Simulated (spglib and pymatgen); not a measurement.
Space group C2/m (No. 12); a = 5.6102 Å, b = 9.6629 Å, c = 5.5305 Å, α = γ = 90.00°, β = 110.40°

```csv
atom,site,symmetry,x,y,z
Na,4g,2,0.0000,0.3324,0.0000
Na,4h,2,0.5000,0.3231,0.5000
Na,2d,2/m,0.0000,0.5000,0.5000
Os,2a,2/m,0.0000,0.0000,0.0000
O,4i,m,0.2028,0.0000,0.7943
O,8j,1,0.2134,0.1416,0.2182
```

Task: Decompose the zone-centre vibrations into irreducible representations and say which are IR or Raman active.

Result: Point group 2/m, 12 atoms in the primitive cell, 36 modes. Γ = 7Ag + 8Bg + 8Au + 13Bu. Acoustic: Au + 2Bu. IR active: 7Au + 11Bu. Raman active: 7Ag + 8Bg. Silent: none. (Labels as in phonopy's character tables, standard setting.)

Coordinates from mp-20067 of the Materials Project (computed, not measured). By spglib and pymatgen, symprec 0.01 Å.
